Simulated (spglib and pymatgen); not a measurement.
```xyz
23
Lattice="-6.2043 6.2043 6.2043 6.2043 -6.2043 6.2043 6.2043 6.2043 -6.2043" Properties=species:S:1:pos:R:3 pbc="T T T"
Na     3.1022     3.1022     3.1022
Na    -3.1022     3.1022     3.1022
Na     3.1022     3.1022    -3.1022
Na     3.1022    -3.1022     3.1022
Na     4.3135     0.0000     4.3135
Na     1.8908     6.2043     1.8908
Na     0.0000     4.3135     4.3135
Na     6.2043     1.8908     1.8908
Na     1.8908     6.2043    -1.8908
Na    -1.8908     6.2043     1.8908
Na     6.2043     1.8908    -1.8908
Na     6.2043    -1.8908     1.8908
Na     4.3135     4.3135     0.0000
Na     1.8908     1.8908     6.2043
Na    -1.8908     1.8908     6.2043
Na     1.8908    -1.8908     6.2043
Ba     0.0000     0.0000     2.8426
Ba     0.0000     0.0000     9.5661
Ba     2.8426     0.0000     0.0000
Ba     9.5661     0.0000     0.0000
Ba     0.0000     2.8426     0.0000
Ba     0.0000     9.5661     0.0000
N      0.0000     0.0000     0.0000
```

Find the space group, the conventional cell and the occupied Wyckoff positions.

Cubic, point group m-3m, Pearson symbol cI46; the primitive cell holds 23 atoms. Sites, in one of the equivalent choices of origin:

Space group Im-3m (No. 229); a = b = c = 12.4087 Å, α = β = γ = 90.00°

```tsv
atom	site	symmetry	x	y	z
Na	8c	.-3m	0.2500	0.2500	0.2500
Na	24h	m.m2	0.0000	0.3476	0.3476
Ba	12e	4m.m	0.0000	0.0000	0.2291
N	2a	m-3m	0.0000	0.0000	0.0000
```

Coordinates from mp-505213 of the Materials Project (computed, not measured). Worked out with spglib and pymatgen to 0.01 Å.
